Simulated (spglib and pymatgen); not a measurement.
```
CeSi2Rh
1.0
    2.10081    -8.42567     0.00000
    2.10081     8.42567     0.00000
    0.00000     0.00000     4.15909
Ce Si Rh
2 4 2
Direct
  0.60578   0.39422   0.25000
  0.39422   0.60578   0.75000
  0.96297   0.03703   0.25000
  0.03703   0.96297   0.75000
  0.25065   0.74935   0.25000
  0.74935   0.25065   0.75000
  0.82224   0.17776   0.25000
  0.17776   0.82224   0.75000
```

**Question.** Give the reciprocal lattice vectors (with 2π) and the volume of the Brillouin zone.

**Answer.** rows in 1/Å:
```
 1.4954  -0.3729   0.0000
 1.4954   0.3729   0.0000
 0.0000   0.0000   1.5107
```

Zone volume 1.685 Å⁻³.

**Question.** Reduce the Γ-centred 11×11×11 Monkhorst–Pack mesh by symmetry and time reversal: how many points are left?

**Answer.** 216 of 1331.

Coordinates from mp-1025411 of the Materials Project (computed, not measured). (spglib and pymatgen; tolerance 0.01 Å.)
